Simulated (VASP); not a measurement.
# A vacancy on the As site in a supercell of CsZn4As3, part 3 of 4

How easily does a vacancy on the As site form in CsZn4As3? The host is relaxed first, then a supercell is run with and without the defect. The start is a cell from a database of measured crystal structures.

VASP 6.6.1, plane waves and PAW; the level of theory is named at each step.

So far. Step 2 (Relaxing the host crystal): The run ended after 7 ionic steps, 0.020 eV below its first step, once forces and stress met EDIFFG = -0.02. Step 3 (The perfect supercell): The host is treated as a metal, as its relaxation found a gap under 0.3 eV or none, and only the neutral defect is run.

## Step 4: Reference As

This step: PBEsol; plane waves and PAW (As) (VASP 6.6.1).

System of this step: As. It takes space group R-3m (No. 166, trigonal). The conventional cell has a = 3.756 Å, b = 3.756 Å, c = 10.544 Å, α = 90.00°, β = 90.00°, γ = 120.00°. Nearest to As lie 3 As at 2.50 Å.

The reference for As is its crystal, relaxed at the cutoff of the large cell.

File INCAR:

```
SYSTEM = As
PREC = Normal
ENCUT = 300
EDIFF = 1E-05
NELM = 120
ISMEAR = 0
SIGMA = 0.1
LREAL = Auto
ALGO = Fast
GGA = PS
NBANDS = 11
LORBIT = 11
LWAVE = .FALSE.
LCHARG = .FALSE.
KPAR = 4
IBRION = 2
NSW = 25
ISIF = 3
EDIFFG = -0.02
POTIM = 0.4
```

File POSCAR:

```
As
1.0
    3.6782193145     -1.8781913306      0.0000000000
    3.6782193145      1.8781913306      0.0000000000
    2.7191675635      0.0000000000      3.1085410986
As
2
Direct
    0.7740000000      0.7740000000      0.7740000000
    0.2260000000      0.2260000000      0.2260000000
```

File KPOINTS:

```
Automatic mesh
0
Gamma
9 9 9
0 0 0
```

PAW data sets: As (PBE family, release 64).

On the command line:

```bash
$ mpirun -np 4 vasp_std
```

The program printed:

```text
[banner, memory and clock lines left out]
running    4 mpi-ranks, on    1 nodes
 distrk:  each k-point on    1 cores,    4 groups
 distr:  one band on    1 cores,    1 groups

 POSCAR found type information on POSCAR As
 POSCAR found :  1 types and       2 ions
|                                                                             |
|               ----> ADVICE to this user running VASP <----                  |
|                                                                             |
|     You have a (more or less) 'small supercell' and for smaller cells       |
|     it is recommended to use the reciprocal-space projection scheme!        |
|     The real-space optimization is not efficient for small cells and it     |
|     is also less accurate ...                                               |
|     Therefore, set LREAL=.FALSE. in the INCAR file.                         |
|                                                                             |

 [... a notice as in an earlier step ...]

 LDA part: xc-table for (Slater+PW92), standard interpolation
 POSCAR, INCAR and KPOINTS ok, starting setup
 FFT: planning ... GRIDC
 FFT: planning ... GRID_SOFT
 FFT: planning ... GRID
 WAVECAR not read
 entering main loop
       N       E                     dE             d eps       ncg     rms          rms(c)
DAV:   1     0.181579183945E+02    0.18158E+02   -0.31020E+03  1878   0.486E+02
DAV:   2    -0.925239260061E+01   -0.27410E+02   -0.26130E+02  2584   0.956E+01
DAV:   3    -0.102347670628E+02   -0.98237E+00   -0.97971E+00  2255   0.188E+01
DAV:   4    -0.102387368770E+02   -0.39698E-02   -0.39696E-02  2165   0.142E+00
DAV:   5    -0.102387479531E+02   -0.11076E-04   -0.11077E-04  2216   0.727E-02    0.348E+00
RMM:   6    -0.102133490346E+02    0.25399E-01   -0.51559E-03  1870   0.460E-01    0.208E+00
RMM:   7    -0.102003856415E+02    0.12963E-01   -0.12378E-02  1888   0.768E-01    0.686E-02
RMM:   8    -0.102004113786E+02   -0.25737E-04   -0.75508E-04  1870   0.217E-01    0.237E-02
RMM:   9    -0.102004289967E+02   -0.17618E-04   -0.80014E-05  1861   0.710E-02    0.152E-02
RMM:  10    -0.102004300509E+02   -0.10542E-05   -0.83679E-06  1308   0.223E-02
   1 F= -.10200430E+02 E0= -.10199909E+02  d E =-.102004E+02
 curvature:   0.00 expect dE= 0.000E+00 dE for cont linesearch  0.000E+00
 trial: gam= 0.00000 g(F)=  0.162E-01 g(S)=  0.452E-02 ort = 0.000E+00 (trialstep = 0.100E+01)
 search vector abs. value=  0.207E-01
 bond charge predicted
       N       E                     dE             d eps       ncg     rms          rms(c)
DAV:   1    -0.102103551617E+02   -0.99262E-02   -0.37806E-01  1927   0.343E+00    0.235E-01
RMM:   2    -0.102104159366E+02   -0.60775E-04   -0.15706E-02  1870   0.802E-01    0.171E-01
RMM:   3    -0.102098458322E+02    0.57010E-03   -0.17508E-03  1870   0.286E-01    0.456E-02
RMM:   4    -0.102098312137E+02    0.14619E-04   -0.14674E-04  1870   0.922E-02    0.183E-02
RMM:   5    -0.102098265982E+02    0.46154E-05   -0.22905E-05  1503   0.333E-02
   2 F= -.10209827E+02 E0= -.10209285E+02  d E =-.939655E-02
[...]
3 F= -.10209879E+02 E0= -.10209338E+02  d E =-.944847E-02
[...]
4 F= -.10214997E+02 E0= -.10214383E+02  d E =-.511800E-02
[...]
5 F= -.10219074E+02 E0= -.10218457E+02  d E =-.919539E-02
[...]
6 F= -.10222526E+02 E0= -.10222025E+02  d E =-.345190E-02
[...]
7 F= -.10223657E+02 E0= -.10223213E+02  d E =-.458304E-02
 curvature:  -2.02 expect dE=-0.169E-03 dE for cont linesearch -0.276E-04
 ZBRENT: extrapolating
 opt :   2.6143  next Energy=   -10.223683 (dE=-0.461E-02)
 bond charge predicted
       N       E                     dE             d eps       ncg     rms          rms(c)
DAV:   1    -0.102237113399E+02   -0.56976E-04   -0.37719E-03  2221   0.332E-01    0.312E-02
RMM:   2    -0.102236933551E+02    0.17985E-04   -0.14687E-04  1868   0.776E-02    0.168E-02
RMM:   3    -0.102236834583E+02    0.98968E-05   -0.25168E-05  1648   0.308E-02
   8 F= -.10223683E+02 E0= -.10223246E+02  d E =-.460955E-02
 curvature:  -1.89 expect dE=-0.101E-03 dE for cont linesearch -0.218E-07
 trial: gam=-0.00768 g(F)=  0.643E-05 g(S)=  0.468E-04 ort = 0.771E-05 (trialstep = 0.159E+01)
 search vector abs. value=  0.534E-04
 reached required accuracy - stopping structural energy minimisation
```

The job ended after 16 s (4 MPI ranks of Intel Xeon Platinum 8488C (Sapphire Rapids), shared host; peak memory 0.51 GiB; 60 s of CPU time).

From OUTCAR (step 4):

```text
  LATTYP: Found a trigonal (rhomboedric) cell.
 ALAT       =     4.1300000000
 COS(alpha) =     0.5863723567

 Subroutine GETGRP returns: Found 12 space group operations
 (whereof 12 operations were pure point group operations)

The static configuration has the point symmetry D_3d.

 Found     85 irreducible k-points:

   k-points           NKPTS =     85   k-points in BZ     NKDIM =     85   number of bands    NBANDS=     11

   dimension x,y,z NGX =    18 NGY =   18 NGZ =   18
   dimension x,y,z NGXF=    36 NGYF=   36 NGZF=   36

   ENCUT  =  300.0 eV  22.05 Ry    4.70 a.u.   5.83  5.83  5.83*2*pi/ulx,y,z

   NELECT =      10.0000    total number of electrons

 E-fermi :   5.5865

 k-point     1 :       0.0000    0.0000    0.0000
  band No.  band energies     occupation
      1      -9.5159      2.00000
      2       0.0698      2.00000
      3       3.2721      2.00000
      4       3.5424      2.00000
      5       3.5424      2.00000
      6       7.7328      0.00000
      7       8.7530      0.00000
      8       8.7530      0.00000
      9      12.0412      0.00000
     10      12.0412      0.00000
    ...

 k-point     2 :       0.1111    0.0000    0.0000
  band No.  band energies     occupation
      1      -9.3488      2.00000
      2      -0.6129      2.00000
      3       3.2780      2.00000
      4       3.4648      2.00000
      5       3.7298      2.00000
      6       7.8001      0.00000
      7       8.3880      0.00000
      8       8.4682      0.00000
      9      11.3432      0.00000
     10      11.9846      0.00000
    ...

  Total        0.0246715      0.0303599      0.0298184     -0.0000000     -0.0000000     -0.0017550
  in kB        0.9468358      1.1651427      1.1443630     -0.0000000     -0.0000000     -0.0673524
  external PRESSURE =       1.0854472 kB  Pullay stress =       0.0000000 kB

  energy-cutoff  :      300.00
  volume of cell :       41.75
      direct lattice vectors                 reciprocal lattice vectors
     3.530797004 -1.894563024 -0.055374786     0.139786640 -0.263913100 -0.116330028
     3.530797004  1.894563024 -0.055374786     0.139786640  0.263913100 -0.116330028
     2.563385454  0.000000000  3.080262638     0.005025971  0.000000000  0.320465043

 POSITION                                       TOTAL-FORCE (eV/Angst)
 -----------------------------------------------------------------------------------
      7.40722      0.00000      2.28529        -0.008720     -0.000000     -0.002690
      2.21776      0.00000      0.68423         0.008720      0.000000      0.002690
 -----------------------------------------------------------------------------------
    total drift:                               -0.000000     -0.000000     -0.000000

  FREE ENERGIE OF THE ION-ELECTRON SYSTEM (eV)
  ---------------------------------------------------
  free  energy   TOTEN  =       -10.2236834583 eV

  energy  without entropy=      -10.2228088639  energy(sigma->0) =      -10.22324616

 total charge
# of ion       s       p       d       tot
------------------------------------------
    1        1.304   1.345   0.051   2.700
    2        1.304   1.345   0.051   2.700
--------------------------------------------------
tot          2.607   2.690   0.102   5.399

[... 1 part as in an earlier step ...]

[... 7 further parts left out ...]
```

CONTCAR:

```
As
   1.00000000000000
     3.5307970038556791   -1.8945630244427565   -0.0553747861604295
     3.5307970038556791    1.8945630244427565   -0.0553747861604295
     2.5633854540463048    0.0000000000000000    3.0802626376822202
  As
     2
Direct
     0.7695833389779114    0.7695833389779114    0.7695833389779116
     0.2304166610220886    0.2304166610220886    0.2304166610220884
```

The gap is read on the k-mesh alone, so it is an upper bound where the band edges lie off the mesh. The gap is under twice the smearing width, so the edge states are partly filled and the run can't tell a small gap from a semimetal. The run keeps the 12 symmetry operations of its start, so it cannot find a distortion of lower symmetry.

The steps of the relaxation:

```csv
step,energy less that of the first step (eV),largest force (eV/Å),pressure (GPa),volume (Å³)
1,0.0000,0.4574,0.92,42.95
2,-0.0094,0.0625,-1.16,43.57
3,-0.0094,0.0904,-1.09,43.52
4,-0.0146,0.0320,-0.62,42.99
5,-0.0186,0.0559,0.19,42.05
6,-0.0221,0.0200,0.14,41.90
7,-0.0232,0.0054,0.12,41.77
8,-0.0233,0.0091,0.11,41.75
```

```csv
"conventional cell, symmetrised",before,after,change
a (Å),3.756,3.789,+0.9 %
b (Å),3.756,3.789,+0.9 %
c (Å),10.544,10.073,-4.5 %
volume (Å³/atom),21.48,20.87,-2.8 %
```

The atoms that moved most (Å, as changes of fractional coordinates times the final cell):

```csv
atom,dx,dy,dz,length
As1,-0.043,0.000,-0.013,0.044
As2,0.043,0.000,0.013,0.044
```

The relaxed structure:

```cif
data_structure
_symmetry_space_group_name_H-M 'P 1'
_symmetry_Int_Tables_number 1
_cell_length_a 4.0074
_cell_length_b 4.0074
_cell_length_c 4.0074
_cell_angle_alpha 56.429
_cell_angle_beta 56.429
_cell_angle_gamma 56.429
_cell_volume 41.75
loop_
_atom_site_label
_atom_site_type_symbol
_atom_site_fract_x
_atom_site_fract_y
_atom_site_fract_z
_atom_site_occupancy
As1 As 0.76958 0.76958 0.76958 1
As2 As 0.23042 0.23042 0.23042 1
```

Numbers from this step:

- electronic cycles: 38
- electrons: 10
- free energy (TOTEN): -10.22 eV
- energy at zero smearing: -10.22 eV
- Fermi energy: 5.587 eV
- labelled metallic, from the levels on this mesh: no
- gap on the k-mesh: 0.09800 eV
- least direct gap on the k-mesh: 0.5994 eV

The run ended after 8 ionic steps, 0.023 eV below its first step, once forces and stress met EDIFFG = -0.02.

Energy at zero smearing: -10.22325 eV.

[end of part 3 of 4]

[Lines on the potential files, build, host, timing and source positions are cut from VASP's logs without a mark.]

[Logs are printed without paths, hosts, clocks, repeated set-up lines and the standing remarks that a program may print on its own settings, such as how far it seeks lower states.]

[Hosts, paths, dates, database ids (printed as entryN), source tags and the programs' standing remarks are cut or masked in the printed files.]

[In band tables of VASP the shares of atoms and orbitals are scaled to a sum of 1 inside the atoms' spheres.]

[Runs that stopped without an error message from VASP are left out.]
